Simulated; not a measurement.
**NaGeH3 (model cell, started as cubic perovskite with Ge in the octahedra): a soft mode frozen in**

Which phase does NaGeH3 (model cell, started as cubic perovskite with Ge in the octahedra) fall into along its unstable mode, and how much energy does it gain?

Calculated with an electronic-structure code; DFT PBE, scalar-relativistic, plane waves, PAW.

Report form: the programs' logs are mostly left out.

The structure was built from a prototype and need not be the compound's stable phase.

In doubt: the program warns that the response may not be converged on this k-mesh (step 8), which bears on the force constants and all frequencies.

**1. The starting structure**

It takes space group Pm-3m (No. 221, cubic). The conventional cell has a = 3.923 Å, b = 3.923 Å, c = 3.923 Å, α = 90.00°, β = 90.00°, γ = 90.00°. Na has 12 H at 2.77 Å nearest. Nearest to Ge lie 6 H at 1.96 Å. Nearest to H lie 2 Ge at 1.96 Å. Farther neighbours are not listed.

**2. Phonons on a q mesh**

The cell comes from relaxations at this level that are not shown. Stability and thermal properties need the whole zone. Linear response on a 4×4×4 q mesh gives force constants as far as a supercell of that size would.

The input, input.yaml:

```yaml
crystal:
  lattice:
    - [3.9232438297, 0.0, 0.0]
    - [0.0, 3.9232438297, 0.0]
    - [0.0, 0.0, 3.9232438297]
  atoms:
    - { symbol: Na, position: [0.0, 0.0, 0.0] }
    - { symbol: Ge, position: [0.5, 0.5, 0.5] }
    - { symbol: H, position: [0.5, 0.5, 0.0] }
    - { symbol: H, position: [0.5, 0.0, 0.5] }
    - { symbol: H, position: [0.0, 0.5, 0.5] }
kpoints:
  mp_grid: { grid: [12, 12, 12] }
hamiltonian:
  xc: pbe
scf:
  occupations: { method: methfessel_paxton, width: 0.2 }
output:
  eigenvalues: true
phonons:
  method: dfpt
  qmesh: [4, 4, 4]
  temperatures: { t_max: 1000, t_step: 50 }
  qpath:
    path:
      - [[0.0, 0.0, 0.0], [0.0, 0.5, 0.0], [0.5, 0.5, 0.0], [0.0, 0.0, 0.0], [0.5, 0.5, 0.5], [0.0, 0.5, 0.0]]
      - [[0.5, 0.5, 0.5], [0.5, 0.5, 0.0]]
    npoints: 10
```

On the command line:

```sh
dft run input.yaml --threads 8 --pin off --max-ram 14336MiB --backend cpu --events-out ev --progress --plain --runs-dir out
```

Run time: 8.6 min. Hardware: 8 threads of Arm Neoverse V2, shared host; peak memory 3.9 GiB.

Numbers from this step:

```
volume per atom                                         : 12.08 Å³
gap on the k-mesh                                       : 0 eV
sum-rule residual before enforcement                    : 2.11e-5 eV/Å²
lowest frequency on the path                            : -1413 cm⁻¹
point group                                             : m-3m
highest frequency on the path or at a solved wavevector : 1145 cm⁻¹
highest optical mode at the zone centre (no LO-TO term) : 642.6 cm⁻¹
lowest optical zone-centre mode                         : -1210 cm⁻¹
lowest mode on the q mesh (acoustic modes at Γ apart)   : -1413 cm⁻¹
```

Frequencies (cm⁻¹) solved at each irreducible wavevector; negative means imaginary. Frequencies by wavevector, by row:

```csv
q in reciprocal lattice units,star,mode 1,mode 2,mode 3,mode 4,mode 13,mode 14,mode 15
0 0 0,1,-1210,-1210,-1210,0,642.6,642.6,642.6
0 0 0.25,6,-1266,-1266,26.2,26.2,631.5,631.5,772.3
0 0 -0.5,3,-1338,-1338,58.9,58.9,627.8,627.8,982.5
0 0.25 0.25,12,-1304,35.1,43.2,62.4,664.5,733,878.3
0 0.25 -0.5,12,-1352,59.2,65.5,81,727.2,741.3,1008
0 -0.5 -0.5,3,-1413,-223.7,60.2,70.4,812.3,818.2,1055
0.25 0.25 0.25,8,56.5,56.5,71.9,88.4,730.8,891.2,891.2
0.25 0.25 -0.5,12,-62,69.7,73.2,78.7,739.6,898.4,1033
0.25 -0.5 -0.5,6,-239.5,-66.6,-66.6,76,803.7,972.8,1077
-0.5 -0.5 -0.5,1,-254.2,-254.2,-254.2,88.8,795.1,1075,1075
```

Interpolated from a 4×4×4 q mesh. The phonon branches at the labelled points (cm⁻¹):

```csv
point,branch 1,branch 2,branch 3,branch 4,branch 12,branch 13,branch 14,branch 15
Γ,-1210,-1210,-1210,0,625,643,643,643
halfway,-1266,-1266,26,26,624,632,632,772
X,-1338,-1338,59,59,595,628,628,982
halfway,-1352,59,66,81,617,727,741,1008
M,-1413,-224,60,70,568,812,818,1055
halfway,-1304,35,43,62,633,664,733,878
Γ,-1210,-1210,-1210,0,625,643,643,643
halfway,56,56,72,88,685,731,891,891
R,-254,-254,-254,89,795,795,1075,1075
halfway,-62,70,73,79,716,740,898,1033
X,-1338,-1338,59,59,595,628,628,982
jump to R,-254,-254,-254,89,795,795,1075,1075
halfway,-240,-67,-67,76,713,804,973,1077
M,-1413,-224,60,70,568,812,818,1055
```

Symmetry leaves 10 wavevectors to solve. The lowest mode among them, the acoustic zeros apart, lies at q = (0, -0.5, -0.5) and is imaginary, 1413.2i cm⁻¹, so the energy falls along it.

**3. The mode frozen in, largest atomic shift 0 Å**

The mode followed lies at q = (0, 0, -0.5) with frequency 1337.7i cm⁻¹ and is 2-fold degenerate, one of the unstable modes though not the softest. At small amplitude the distorted cell has space group no. 63 by a symmetry search on the positions. The undistorted cell that holds it gives the zero of energy on the same k mesh.

System of this step: NaGeH3 (model cell, started as cubic perovskite with Ge in the octahedra). Symmetry: Pm-3m, No. 221, cubic system. The conventional cell has a = 3.923 Å, b = 3.923 Å, c = 3.923 Å, α = 90.00°, β = 90.00°, γ = 90.00°. Nearest to Na lie 12 H at 2.77 Å. Ge has 6 H at 1.96 Å nearest. Nearest to H lie 2 Ge at 1.96 Å. Nearest to H lie 2 Ge at 1.96 Å. Farther neighbours are not listed.

The input, input.yaml:

```yaml
crystal:
  lattice:
    - [3.9232438297, 0.0, 0.0]
    - [0.0, 3.9232438297, 0.0]
    - [0.0, 0.0, 7.8464876594]
  atoms:
    - { symbol: Na, position: [0.0, 0.0, 0.5] }
    - { symbol: Na, position: [0.0, 0.0, 0.0] }
    - { symbol: Ge, position: [0.5, 0.5, 0.25] }
    - { symbol: Ge, position: [0.5, 0.5, 0.75] }
    - { symbol: H, position: [0.5, 0.5, 0.0] }
    - { symbol: H, position: [0.5, 0.5, 0.5] }
    - { symbol: H, position: [0.5, 0.0, 0.25] }
    - { symbol: H, position: [0.5, 0.0, 0.75] }
    - { symbol: H, position: [0.0, 0.5, 0.25] }
    - { symbol: H, position: [0.0, 0.5, 0.75] }
kpoints:
  mp_grid: { grid: [10, 10, 6] }
hamiltonian:
  xc: pbe
scf:
  occupations: { method: methfessel_paxton, width: 0.2 }
output:
  forces: true
  stress: true
  eigenvalues: true
```

Elapsed: 2.3 s, on 8 threads; peak memory 0.66 GiB.

This step gave:

```
pressure                         : 0.05516 GPa
energy from the undistorted cell : 0 meV/atom
```

The run ends at a pressure of 0.06 GPa.

**4. The mode frozen in, largest atomic shift 0.32 Å**

The atoms are moved along the unstable eigenvector, the largest shift by 0.32 Å, with the cell fixed.

input.yaml, the sections that differ from step 3:

```yaml
crystal:
  lattice:
    - [3.9232438297, 0.0, 0.0]
    - [0.0, 3.9232438297, 0.0]
    - [0.0, 0.0, 7.8464876594]
  atoms:
    - { symbol: Na, position: [0.0, 0.0, 0.5] }
    - { symbol: Na, position: [0.0, 0.0, 0.0] }
    - { symbol: Ge, position: [0.4990664631, 0.5009335369, 0.25] }
    - { symbol: Ge, position: [0.5009335369, 0.4990664631, 0.75] }
    - { symbol: H, position: [0.5, 0.5, 0.0] }
    - { symbol: H, position: [0.5, 0.5, 0.5] }
    - { symbol: H, position: [0.4995541648, -0.0815639388, 0.25] }
    - { symbol: H, position: [0.5004458352, 0.0815639388, 0.75] }
    - { symbol: H, position: [0.0815639388, 0.5004458352, 0.25] }
    - { symbol: H, position: [-0.0815639388, 0.4995541648, 0.75] }
# kpoints, hamiltonian, scf, output: as in step 3
```

Run time: 2.8 s. Hardware: 8 threads; peak memory 0.76 GiB; 20 s of CPU time.

This step gave:

```yaml
pressure: 3.136 GPa
energy_from_the_undistorted_cell: -43.92 meV/atom
```

The energy, extrapolated to zero smearing, is -43.92 meV/atom against the undistorted cell.

The run ends at a pressure of 3.14 GPa, with forces up to 0.40 eV/Å.

**5. Energy along the mode, all amplitudes (two of the runs are shown above)**

An imaginary frequency means negative curvature, so the energy should fall and then rise again as anharmonic terms take over.

Numbers from this step:

- depth at the lowest point sampled: 43.92 meV/atom
- largest atomic shift at that point: 0.32 Å

The energy from the parent by largest atomic shift:

```csv
largest atomic shift (Å),energy from the parent (meV/atom)
0.000,0
0.040,-2.23
0.080,-7.91
0.140,-19.7
0.220,-35.5
0.320,-43.9
0.450,-4.70
0.600,190
```

Displacement at unit largest shift by atom:

```csv
atom,x (Å),y (Å),z (Å),size
Na1,0.00,0.00,0.00,0.00
Na2,0.00,0.00,0.00,0.00
Ge3,-0.01,0.01,0.00,0.02
Ge4,0.01,-0.01,0.00,0.02
H5,0.00,0.00,0.00,0.00
H6,0.00,0.00,0.00,0.00
H7,-0.01,-1.00,0.00,1.00
H8,0.01,1.00,0.00,1.00
H9,1.00,0.01,0.00,1.00
H10,-1.00,-0.01,0.00,1.00
```

The lowest of the steps tried is at 0.32 Å, 43.9 meV/atom below the parent; the bottom of the well need not coincide with a step.

**6. Relaxation from the frozen mode**

Starting from the lowest point found, all atoms and the cell are let go, so that strain and other modes of the same symmetry can join in.

Changes to input.yaml since step 4:

```diff
@@ -26 +26,6 @@
   eigenvalues: true
+relax:
+  adjacent_minimum: "off"
+  f_tol: 0.002
+  max_steps: 120
+  cell: { stress_tol: 0.03 }
```

Wall time 87 s (8 threads); peak memory 0.94 GiB.

Relaxation path (22 of 25):

```csv
step,energy less that of the first step (eV),largest force component (eV/Å),pressure (GPa),volume (Å³)
1,0.0000,0.2825,3.14,120.77
2,-0.2144,0.1243,0.58,130.12
3,-0.3613,0.2383,-0.39,134.39
4,-0.4599,0.1500,-0.50,136.67
6,-0.5545,0.1330,-0.05,135.54
7,-0.5736,0.0121,0.16,133.31
8,-0.5740,0.0152,0.05,134.05
9,-0.5739,0.0224,-0.03,134.13
10,-0.5740,0.0006,0.00,134.15
11*,-0.6721,0.0061,0.87,134.15
12,-0.7025,0.0084,0.53,136.72
14,-0.7759,0.0079,0.17,144.07
15,-0.7847,0.0091,0.04,147.49
16,-0.7840,0.0168,-0.02,148.49
17,-0.7840,0.0151,0.01,148.51
18,-0.7842,0.0005,0.00,148.42
19*,-0.8079,0.0030,0.10,148.42
20,-0.8125,0.0066,0.09,151.00
22,-0.8130,0.0080,0.00,155.45
23,-0.8130,0.0033,0.00,155.53
24,-0.8130,0.0006,0.00,155.55
25*,-0.8180,0.0009,-0.01,155.55
```

Relaxation steps marked * repeat the geometry before them on a plane-wave basis chosen anew for their cell, so energy and pressure can jump there. Other such steps can lie between the rows shown. Relaxation step 9 was tried and not accepted.

Forces are held to the 8 operations that the run works with; a distortion that breaks them can't arise in this run.

```csv
cell as run,before,after,change
a (Å),3.923,4.748,+21.0 %
b (Å),3.923,4.748,+21.0 %
c (Å),7.846,7.804,-0.5 %
γ (°),90.00,62.12,-31.0 %
volume (Å³/atom),12.08,15.55,+28.8 %
```

The atoms that moved most (Å, as changes of fractional coordinates times the final cell):

```csv
atom,dx,dy,dz,length
H8,0.278,0.459,0.000,0.536
H9,0.459,0.278,0.000,0.536
H10,-0.459,-0.278,0.000,0.536
H7,-0.278,-0.459,0.000,0.536
Ge4,-0.140,0.140,0.000,0.198
Ge3,0.140,-0.140,0.000,0.198
```

Numbers from this step:

- pressure: -0.005270 GPa
- volume per atom: 15.55 Å³
- gap on the k-mesh: 0.8471 eV

The distorted start has space group Cmcm; the relaxation ends in Cmcm.

**7. The new phase in its own primitive cell**

The relaxed structure is symmetrised, reduced to its primitive cell and relaxed tightly, as its phonons need.

The input, input.yaml:

```yaml
crystal:
  lattice:
    - [4.0675223025, -2.4500085466, 0.0]
    - [4.0675223025, 2.4500085466, 0.0]
    - [0.0, 0.0, 7.8042212425]
  atoms:
    - { symbol: Na, position: [0.0, 0.0, 0.5] }
    - { symbol: Na, position: [0.0, 0.0, 0.0] }
    - { symbol: Ge, position: [0.5393817529, 0.4606182471, 0.25] }
    - { symbol: Ge, position: [0.4606182471, 0.5393817529, 0.75] }
    - { symbol: H, position: [0.5, 0.5, 0.0] }
    - { symbol: H, position: [0.5, 0.5, 0.5] }
    - { symbol: H, position: [0.461579675, 0.8283172481, 0.25] }
    - { symbol: H, position: [0.538420325, 0.1716827519, 0.75] }
    - { symbol: H, position: [0.1716827519, 0.538420325, 0.25] }
    - { symbol: H, position: [0.8283172481, 0.461579675, 0.75] }
kpoints:
  mp_grid: { grid: [6, 6, 4] }
hamiltonian:
  xc: pbe
scf:
  occupations: { method: fixed }
output:
  forces: true
  stress: true
  eigenvalues: true
relax:
  adjacent_minimum: "off"
  f_tol: 0.001
  max_steps: 60
  cell: { stress_tol: 0.01 }
```

Run time: 12 s. Hardware: 8 threads; peak memory 0.68 GiB.

Relaxation path:

```csv
step,energy less that of the first step (eV),largest force component (eV/Å),pressure (GPa),volume (Å³)
1,0.0000,0.0166,0.02,155.55
2,0.0001,0.0392,0.00,155.87
3,0.0000,0.0081,0.01,155.91
4,0.0000,0.0018,0.00,156.14
5,0.0002,0.0007,0.00,156.60
6,0.0004,0.0017,0.00,156.94
7,0.0004,0.0011,0.00,156.95
8,0.0004,0.0002,0.00,156.95
9*,-0.0003,0.0003,0.00,156.95
```

Relaxation steps marked * repeat the geometry before them on a plane-wave basis chosen anew for their cell, so energy and pressure can jump there.

Forces are held to the 8 operations that the run works with; a distortion that breaks them can't arise in this run.

```csv
"conventional cell, symmetrised",before,after,change
a (Å),8.135,8.215,+1.0 %
b (Å),4.900,4.896,-0.1 %
c (Å),7.804,7.805,+0.0 %
volume (Å³/atom),15.55,15.70,+0.9 %
```

The atoms that moved most (Å, as changes of fractional coordinates times the final cell):

```csv
atom,dx,dy,dz,length
H8,0.011,0.004,0.000,0.012
H9,0.011,-0.004,0.000,0.012
H10,-0.011,0.004,0.000,0.012
H7,-0.011,-0.004,0.000,0.012
```

This step gave:

| Property | Result |
| --- | --- |
| pressure | 0.002415 GPa |
| gap on the k-mesh | 0.8863 eV |
| volume per atom | 15.70 Å³ |
| direct gap on mesh | 1.136 eV |

The largest force component left is 0.27 meV/Å and the pressure is 0.002 GPa, within the tolerances set. The cell now holds 15.70 Å³/atom.

**8. Modes of the new phase, k-mesh 6×6×4, occupations fixed**

A relaxed structure may still be a saddle point, so its zone-centre modes are computed. The response to a homogeneous field gives the Born charges and the dielectric tensor.

The input, input.yaml:

```yaml
crystal:
  lattice:
    - [4.1072742303, -2.4478567497, 0.0]
    - [4.1072742303, 2.4478567497, 0.0]
    - [0.0, 0.0, 7.8053646188]
  atoms:
    - { symbol: Na, position: [0.0, 0.0, 0.5] }
    - { symbol: Na, position: [0.0, 0.0, 0.0] }
    - { symbol: Ge, position: [0.5401853437, 0.4598146563, 0.25] }
    - { symbol: Ge, position: [0.4598146563, 0.5401853437, 0.75] }
    - { symbol: H, position: [0.5, 0.5, 0.0] }
    - { symbol: H, position: [0.5, 0.5, 0.5] }
    - { symbol: H, position: [0.4611440867, 0.8261001552, 0.25] }
    - { symbol: H, position: [0.5388559133, 0.1738998448, 0.75] }
    - { symbol: H, position: [0.1738998448, 0.5388559133, 0.25] }
    - { symbol: H, position: [0.8261001552, 0.4611440867, 0.75] }
kpoints:
  mp_grid: { grid: [6, 6, 4] }
hamiltonian:
  xc: pbe
scf:
  occupations: { method: fixed }
output:
  eigenvalues: true
phonons:
  method: dfpt
  dielectric: true
  rigid_motions: translations
```

Run time: 1.8 min. Hardware: 8 threads; peak memory 2 GiB; 14 min of CPU time.

This step gave:

```yaml
sum_rule_residual_before_enforcement: 8.42e-5 eV/Å²
miss_of_the_charge_sum_rule: 0.2861 e
estimated_error_of_the_dielectric_tensor: 0.7804
estimated_error_of_the_born_charges: 0.4520 e
point_group: mmm
highest_optical_mode_at_the_zone_centre_no_lo_to_term: 1736 cm⁻¹
lowest_optical_zone_centre_mode: -1304 cm⁻¹
mean_high_frequency_dielectric_constant: 10.99
largest_born_charge_third_of_the_trace: 3.136 e
top_of_the_zone_centre_spectrum_with_the_field: 1783 cm⁻¹
```

Patterns of degenerate modes are one choice out of their space. Modes at Γ, with each element's share of the kinetic energy (negative means imaginary):

```csv
mode,frequency (cm⁻¹),symmetry,Na %,Ge %,H %
1,-1303.7,B1u,0,2,98
2,-135.3,Au,2,0,98
3,-66.1,B1u,61,2,37
4,-43.1,B3u,76,21,3
5,-25.7,Au,98,0,2
6,0.0,acoustic,23,74,3
7,0.0,acoustic,23,74,3
8,0.0,acoustic,23,74,3
9,80.9,B1g,0,97,3
10,130.1,B3g,0,98,2
11,134.0,B1u,63,22,15
12,135.0,Ag,0,97,3
13,139.2,B2u,92,8,0
14,199.4,B2u,85,15,1
15,227.6,B1u,53,0,47
16,283.1,B1g,0,1,99
17,284.8,B3u,1,3,96
18,671.8,B2g,0,0,100
19,697.0,B3u,0,1,99
20,711.2,B3g,0,2,98
21,785.0,B2u,0,1,99
22,808.5,B2u,0,2,98
23,814.7,Ag,0,2,98
24,840.6,Au,0,0,100
25,873.8,B1u,0,1,99
26,1247.5,B2u,0,0,100
27,1733.8,Ag,0,1,99
28,1735.2,B2u,0,1,99
29,1735.7,B1g,0,1,99
30,1736.2,B3u,0,1,99
```

Displacements in mode 1 (-1303.7 cm⁻¹), the largest set to 1:
```
Na1  0.00  0.00  0.00
Na2  0.00  0.00  0.00
Ge3  0.00  0.00 -0.02
Ge4  0.00  0.00 -0.02
H5   0.00 -0.18  1.00
H6   0.00  0.18  1.00
H7   0.00  0.00  0.12
H8   0.00  0.00  0.12
H9   0.00  0.00  0.12
H10  0.00  0.00  0.12
```

Displacements in mode 23 (814.7 cm⁻¹), the largest set to 1:
```
Na1  0.00  0.00  0.00
Na2  0.00  0.00  0.00
Ge3  0.00  0.03  0.00
Ge4  0.00 -0.03  0.00
H5   0.00  0.00  0.00
H6   0.00  0.00  0.00
H7   0.79 -1.00  0.00
H8  -0.79  1.00  0.00
H9  -0.79 -1.00  0.00
H10  0.79  1.00  0.00
```

High-frequency dielectric tensor, which the program warns is not settled by the k meshes in reach. Tensor:

```csv
,x,y,z
x,3.282,0,0
y,0,3.931,0
z,0,0,25.77
```

Optical modes at the zone centre, without and with the macroscopic field of the longitudinal modes; each column is sorted by frequency, so a row need not hold one and the same mode. Modes with and without the field, by row:

```csv
rank among optical modes,no field (cm⁻¹),"q along (1, 0, 0) (cm⁻¹)","q along (0, 1, 0) (cm⁻¹)","q along (0, 0, 1) (cm⁻¹)"
1,-1304,-1304,-1304,-177.6
2,-135.3,-135.3,-135.3,-135.3
3,-66.1,-66.1,-66.1,-43.1
4,-43.1,-25.7,-43.1,-25.7
5,-25.7,70.3,-25.7,30.6
6,80.9,80.9,80.9,80.9
7,130.1,130.1,130.1,130.1
8,134,134,134,135
9,135,135,135,139.2
10,139.2,139.2,149.5,199.4
11,199.4,199.4,227.6,220.2
12,227.6,227.6,228.1,283.1
13,283.1,283.1,283.1,284.8
14,284.8,292.2,284.8,286.4
15,671.8,671.8,671.8,671.8
16,697,702.2,697,697
17,711.2,711.2,711.2,711.2
18,785,785,786.6,785
19,808.5,808.5,814.7,808.5
20,814.7,814.7,839.2,814.7
21,840.6,840.6,840.6,840.6
22,873.8,873.8,873.8,882.7
23,1248,1248,1249,1248
24,1734,1734,1734,1734
25,1735,1735,1736,1735
26,1736,1736,1736,1736
27,1736,1783,1774,1736
```

Born charge (rows field, columns displacement) (e), principal values of the symmetric part by kind of site:

```csv
atom,atoms with these values,low,middle,high,mean
Na1,2,0.79,1.09,1.46,1.11
Ge3,2,0.32,0.54,8.55,3.14
H5,2,-8.33,-0.21,-0.19,-2.91
H7,4,-0.96,-0.73,-0.32,-0.67
```

In full for Ge3:

```
0.54 0.00 0.00
0.00 0.32 0.00
0.00 0.00 8.55
```

Transverse modes; imaginary modes are left out. Infrared lines, with heights relative to the strongest:

```csv
position (cm⁻¹),lines merged,relative intensity
81,1,0.0
130,1,0.0
134,1,6.2
135,1,0.0
139,1,4.0
199,1,8.8
228,1,0.6
283,1,0.0
285,1,2.6
672,1,0.0
697,1,4.7
711,1,0.0
785,1,4.3
808,1,36
815,1,0.0
841,1,0.0
874,1,22
1248,1,3.0
1734,1,0.0
1735,1,97
1736,2,100
```

Before it was imposed, the acoustic sum rule was missed by 8.4e-5 eV/Å² and the charge sum rule by 0.29 e. The charge miss is large and points to the mesh or the basis. The lowest optical mode is imaginary, 1303.7i cm⁻¹, so the energy falls along it.

The log warns of the k mesh: “the force constants stand on the 6×6×4 k-mesh, whose period is 7.44 times the interband length at k = (0.0000, 0.0000, 0.0000), direct gap 1.162 eV, under 14: take them and everything formed from them as unconverged”.

**9. What came out**

| Quantity | Value |
| --- | --- |
| unstable mode of the parent | q = (0, 0, -0.5), 1338i cm⁻¹ |
| depth at the lowest point sampled | 43.9 meV/atom |
| largest atomic shift at that point | 0.32 Å |
| space group reached (within 0.01 Å) | Cmcm |
| energy gained over the parent (first relaxation, on the mesh of the frozen mode) | 126 meV/atom |
| volume per atom, phase reached | 15.7 Å³ |
| gap on the k-mesh, phase reached | 0.886 eV |
| lowest optical zone-centre mode, phase reached | -1304 cm⁻¹ |
| highest optical mode at the zone centre (no LO-TO term), phase reached | 1736 cm⁻¹ |

**Reading.** Along this mode the structure falls into Cmcm, 126 meV/atom below the parent. At the parent's cell the well is 43.92 meV/atom deep on the steps tried, with its lowest point at a shift of 0.32 Å. Relaxing atoms and cell changes the gain by +81.79 meV/atom against the lowest step (energies at zero smearing). Most of the total comes from this relaxation. The new phase still has an imaginary mode at the zone centre of its cell, so it is a saddle point on the way to a lower structure. Of the 5 patterns followed to their end from this parent, this one reaches the lowest energy. Each path keeps the symmetry of its pattern, so a lower phase may lie along a pattern not tried. With the field response the log warns that the k mesh is coarse for the force constants too, so the frequencies may not be converged. With no gap, or one that is small against the smearing, the frequencies hang on the k mesh and the smearing, most of all near Kohn anomalies. In at least one run the field response is not settled by the k meshes in reach, so its dielectric tensor, Born charges and longitudinal modes are rough. The volume moved by more than a tenth on the k mesh of the start, so the energy gain is rough. A phonon run warned that its eigensolver left some bands unconverged in a pass. The starting cell was built on a prototype and not taken from a measurement, so the phase need not exist.

[Logs are printed without paths, hosts, clocks, repeated set-up lines and the standing remarks that a program may print on its own settings, such as how far it seeks lower states.]

[Hosts, paths, dates, database ids (printed as entryN), source tags and the programs' standing remarks are cut or masked in the printed files.]
